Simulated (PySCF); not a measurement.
Gas-phase reaction: CH3NH2 + C2H2 (acetylene) ⇌ HNC + 2 CH3

Computed with PySCF and rigid-rotor harmonic-oscillator thermochemistry at 1 bar. † marks an energy on the PBE0/def2-TZVP geometry and frequencies; other levels use their own. CCSD(T) freezes the core. 6-31G* has spherical d functions here. Open shells (unrestricted): CH3 (multiplicity 2); the rest are closed-shell singlets. CCSD(T) isn't extrapolated to the basis-set limit.

```json
[
 {"level": "BLYP/def2-TZVP†", "ΔH°(298 K), kJ": "(withheld)"},
 {"level": "CCSD(T)/def2-SVP†", "ΔH°(298 K), kJ": "242"},
 {"level": "CCSD(T)/def2-TZVPP†", "ΔH°(298 K), kJ": "(withheld)"},
 {"level": "HF/6-31G*", "ΔH°(298 K), kJ": "104"},
 {"level": "HF/def2-TZVP†", "ΔH°(298 K), kJ": "112"},
 {"level": "M06-2X/def2-TZVP†", "ΔH°(298 K), kJ": "(withheld)"},
 {"level": "r2SCAN/def2-TZVP†", "ΔH°(298 K), kJ": "(withheld)"},
 {"level": "ωB97M-V/def2-TZVP†", "ΔH°(298 K), kJ": "267"}
]
```

Task: What belongs in the gaps?

Result: 
- BLYP/def2-TZVP†, ΔH°(298 K), kJ: 246
- CCSD(T)/def2-TZVPP†, ΔH°(298 K), kJ: 260
- M06-2X/def2-TZVP†, ΔH°(298 K), kJ: 273
- r2SCAN/def2-TZVP†, ΔH°(298 K), kJ: 236
